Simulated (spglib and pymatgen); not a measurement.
Simulated powder pattern, Co Kα, λ = 1.79026 Å (kinematic, ideal powder, no thermal factors, no anomalous dispersion; the 14 strongest lines at most, above 1 %, up to 2θ = 90°):

```
2θ (°)  I/Imax (%)
------  ----------
11.72           54
12.29           52
13.34           26
14.36           22
33.93          100
34.27           94
34.99           87
47.52           33
48.48           34
49.50           32
49.69           32
49.88           28
51.49           30
62.81           16
```

### Question
Which structure gives this pattern?
A) Pr3AsBr3, I4₁32 (No. 214), a = b = c = 12.0520 Å, α = β = γ = 90.00°
B) Pr4MgRu, F-43m (No. 216), a = b = c = 14.2046 Å, α = β = γ = 90.00°
C) Pr6RuBr10, P-1 (No. 2), a = 7.7127 Å, b = 9.4650 Å, c = 9.5657 Å, α = 109.19°, β = 96.95°, γ = 106.93°
D) Pr3BBr3, I4₁32 (No. 214), a = b = c = 11.7478 Å, α = β = γ = 90.00°

### Answer
C, Pr6RuBr10, P-1 (No. 2), a = 7.7127 Å, b = 9.4650 Å, c = 9.5657 Å, α = 109.19°, β = 96.95°, γ = 106.93°

Other candidates: Pr3BBr3, DFT-relaxed, Materials Project mp-1209395; Pr3AsBr3, DFT-relaxed, Materials Project mp-1209432; Pr4MgRu, DFT-relaxed, Materials Project mp-605873.

Structure: Materials Project mp-570902, relaxed with DFT. By spglib and pymatgen, symprec 0.01 Å.
